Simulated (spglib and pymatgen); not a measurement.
# YGe3 in Cmcm

```cif
data_Ge12Y4
_chemical_formula_sum 'Y4 Ge12'
_space_group_name_H-M_alt 'Cmcm'
_space_group_IT_number 63
_space_group_name_Hall '-C 2c 2'
_cell_length_a 4.02390
_cell_length_b 21.07263
_cell_length_c 3.89458
_cell_angle_alpha 90.000
_cell_angle_beta 90.000
_cell_angle_gamma 90.000
loop_
_atom_site_label
_atom_site_type_symbol
_atom_site_symmetry_multiplicity
_atom_site_Wyckoff_symbol
_atom_site_fract_x
_atom_site_fract_y
_atom_site_fract_z
_atom_site_occupancy
Y1 Y 4 c 0.00000 0.58388 0.25000 1
Ge1 Ge 4 c 0.00000 0.19038 0.25000 1
Ge2 Ge 4 c 0.00000 0.03782 0.75000 1
Ge3 Ge 4 c 0.00000 0.30751 0.25000 1
```

Question: Decompose the zone-centre vibrations into irreducible representations and say which are IR or Raman active.

Answer: Point group mmm, 8 atoms in the primitive cell, 24 modes. Γ = 4Ag + 4B1g + 4B3g + 4B1u + 4B2u + 4B3u. Acoustic: B1u + B2u + B3u. IR active: 3B1u + 3B2u + 3B3u. Raman active: 4Ag + 4B1g + 4B3g. Silent: none. (Labels as in phonopy's character tables, standard setting.)

Coordinates from mp-29772 of the Materials Project (computed, not measured). Worked out with spglib and pymatgen to 0.01 Å.
